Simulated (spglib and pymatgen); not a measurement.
```cif
data_Nb4P4S4
_chemical_formula_sum 'Nb4 P4 S4'
_space_group_name_H-M_alt 'Immm'
_space_group_IT_number 71
_space_group_name_Hall '-I 2 2'
_cell_length_a 3.45296
_cell_length_b 4.73253
_cell_length_c 12.07315
_cell_angle_alpha 90.000
_cell_angle_beta 90.000
_cell_angle_gamma 90.000
loop_
_space_group_symop_operation_xyz
  'x, y, z'
  '-x, -y, -z'
  '-x, -y, z'
  'x, y, -z'
  'x, -y, -z'
  '-x, y, z'
  '-x, y, -z'
  'x, -y, z'
  'x+1/2, y+1/2, z+1/2'
  '-x+1/2, -y+1/2, -z+1/2'
  '-x+1/2, -y+1/2, z+1/2'
  'x+1/2, y+1/2, -z+1/2'
  'x+1/2, -y+1/2, -z+1/2'
  '-x+1/2, y+1/2, z+1/2'
  '-x+1/2, y+1/2, -z+1/2'
  'x+1/2, -y+1/2, z+1/2'
loop_
_atom_site_label
_atom_site_type_symbol
_atom_site_symmetry_multiplicity
_atom_site_Wyckoff_symbol
_atom_site_fract_x
_atom_site_fract_y
_atom_site_fract_z
_atom_site_occupancy
Nb1 Nb 4 j 0.00000 0.50000 0.12422 1
P1 P 4 h 0.50000 0.23632 0.00000 1
S1 S 4 i 0.00000 0.00000 0.21268 1
```

Question: Decompose the zone-centre vibrations into irreducible representations and say which are IR or Raman active.

Answer: Point group mmm, 6 atoms in the primitive cell, 18 modes. Γ = 3Ag + B1g + 2B2g + 3B3g + 3B1u + 3B2u + 3B3u. Acoustic: B1u + B2u + B3u. IR active: 2B1u + 2B2u + 2B3u. Raman active: 3Ag + B1g + 2B2g + 3B3g. Silent: none. (Labels as in phonopy's character tables, standard setting.)

Structure: Materials Project mp-27471, relaxed with DFT. (spglib and pymatgen; tolerance 0.01 Å.)
